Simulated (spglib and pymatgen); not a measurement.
## NaP$_{15}$ structure problem

This cell was written in a non-standard basis with a shifted origin.

```xyz
32
Lattice="-15.4362 -7.6915 -0.9285 -11.4243 -8.8689 4.8368 -12.4767 3.4951 -2.9721" Properties=species:S:1:pos:R:3 pbc="T T T"
Na   -11.6037    -4.1117    -1.0737
Na   -28.9720   -11.3698     1.6169
P    -21.6046    -4.5821    -1.6278
P    -15.1341    -1.4168    -0.9895
P    -23.1408   -10.9132     1.5123
P     -5.6620    -1.5254     0.2616
P    -15.9622    -6.5082     1.3637
P    -22.4633    -8.8484     1.9816
P    -24.9022    -5.2612     0.3214
P    -10.0053    -6.3732     2.4612
P    -17.4348    -4.5683    -0.9691
P    -15.3946    -5.1199    -0.2329
P    -17.1490    -9.8680     2.9839
P    -25.9729    -8.9186     2.2045
P     -6.6625    -3.5041     0.4345
P    -25.1811   -10.3616     0.7761
P    -13.3171    -1.9230     0.0490
P    -19.8043   -11.9113     3.9138
P    -25.0963    -4.3675    -1.6957
P    -12.7139     0.9663    -1.8218
P    -22.7339    -7.9305     0.0128
P    -18.9710   -10.8994     2.1709
P    -11.8224    -5.8670     1.4226
P    -10.5908    -7.7404     4.1040
P    -32.1956   -12.4391     1.4662
P    -18.4769    -4.2859     1.0372
P    -18.1123    -6.6331    -1.4384
P     -9.1773    -1.2818     0.1080
P    -23.4267    -5.6135    -2.4407
P    -17.8418    -7.5510     0.5304
P    -19.4774    -6.2646     1.2101
P    -27.9560    -7.6189    -0.7332
```

Q: Reduce this cell to its standard setting and name the space group.

A: Triclinic, point group -1, Pearson symbol aP32; the primitive cell holds 32 atoms. Sites, in one of the equivalent choices of origin:

Space group P-1 (No. 2); a = 7.1219 Å, b = 9.2100 Å, c = 11.7505 Å, α = 92.56°, β = 98.99°, γ = 108.29°

```tsv
atom	site	symmetry	x	y	z
Na	2i	1	0.2099	0.2127	0.9974
P	2i	1	0.3387	0.6871	0.4273
P	2i	1	0.2935	0.8643	0.1685
P	2i	1	0.6592	0.1924	0.1458
P	2i	1	0.2579	0.4835	0.1691
P	2i	1	0.4737	0.0794	0.2719
P	2i	1	0.4926	0.7183	0.1704
P	2i	1	0.0139	0.4433	0.8334
P	2i	1	0.9760	0.0987	0.3317
P	2i	1	0.7944	0.4031	0.2687
P	2i	1	0.1139	0.7567	0.2960
P	2i	1	0.3813	0.2361	0.6412
P	2i	1	0.8904	0.0876	0.1466
P	2i	1	0.3084	0.4550	0.3572
P	2i	1	0.0133	0.3367	0.3977
P	2i	1	0.6927	0.0112	0.3999
```

Structure: Materials Project mp-1194653, relaxed with DFT. Worked out with spglib and pymatgen to 0.01 Å.
